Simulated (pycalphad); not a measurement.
# Phase fractions of Mg-11.75Zn-9.863Cu (wt.%)

Source of the numbers: pycalphad with the COST 507 light-alloy database (1999); pressure 1 atm. These are 1990s assessments: newer ones move some temperatures and phases. Amounts are mole fractions of atoms. Diffusion is slow at the low end, where real alloys seldom reach equilibrium.

```json
[
 {"T (°C)": "577", "liquid": "1.000", "hcp": "-", "LAVES_C15": "-", "CUMG2": "-"},
 {"T (°C)": "552", "liquid": "0.801", "hcp": "0.199", "LAVES_C15": "-", "CUMG2": "-"},
 {"T (°C)": "527", "liquid": "0.642", "hcp": "0.358", "LAVES_C15": "-", "CUMG2": "-"},
 {"T (°C)": "502", "liquid": "0.537", "hcp": "0.463", "LAVES_C15": "-", "CUMG2": "-"},
 {"T (°C)": "477", "liquid": "0.464", "hcp": "0.536", "LAVES_C15": "-", "CUMG2": "-"},
 {"T (°C)": "452", "liquid": "0.410", "hcp": "0.590", "LAVES_C15": "-", "CUMG2": "-"},
 {"T (°C)": "427", "liquid": "-", "hcp": "0.866", "LAVES_C15": "0.134", "CUMG2": "-"},
 {"T (°C)": "402", "liquid": "-", "hcp": "0.865", "LAVES_C15": "0.135", "CUMG2": "-"},
 {"T (°C)": "377", "liquid": "-", "hcp": "0.865", "LAVES_C15": "0.135", "CUMG2": "-"},
 {"T (°C)": "352", "liquid": "-", "hcp": "0.864", "LAVES_C15": "0.136", "CUMG2": "-"},
 {"T (°C)": "327", "liquid": "-", "hcp": "0.863", "LAVES_C15": "0.137", "CUMG2": "-"},
 {"T (°C)": "302", "liquid": "-", "hcp": "0.863", "LAVES_C15": "0.137", "CUMG2": "-"},
 {"T (°C)": "277", "liquid": "-", "hcp": "0.862", "LAVES_C15": "0.138", "CUMG2": "-"},
 {"T (°C)": "252", "liquid": "-", "hcp": "0.861", "LAVES_C15": "0.139", "CUMG2": "-"},
 {"T (°C)": "227", "liquid": "-", "hcp": "0.861", "LAVES_C15": "0.139", "CUMG2": "-"},
 {"T (°C)": "202", "liquid": "-", "hcp": "0.860", "LAVES_C15": "0.140", "CUMG2": "-"},
 {"T (°C)": "177", "liquid": "-", "hcp": "0.860", "LAVES_C15": "0.140", "CUMG2": "-"},
 {"T (°C)": "152", "liquid": "-", "hcp": "0.860", "LAVES_C15": "0.140", "CUMG2": "-"},
 {"T (°C)": "127", "liquid": "-", "hcp": "0.859", "LAVES_C15": "0.140", "CUMG2": "0.001"},
 {"T (°C)": "102", "liquid": "-", "hcp": "0.858", "LAVES_C15": "0.139", "CUMG2": "0.003"},
 {"T (°C)": "77", "liquid": "-", "hcp": "0.856", "LAVES_C15": "0.138", "CUMG2": "0.006"}
]
```

Database names, with the compositions (at.%) that they take in these runs: LAVES_C15: Zn 34-36 Mg 33 Cu 30-32; CUMG2: Mg 67 Cu 33.
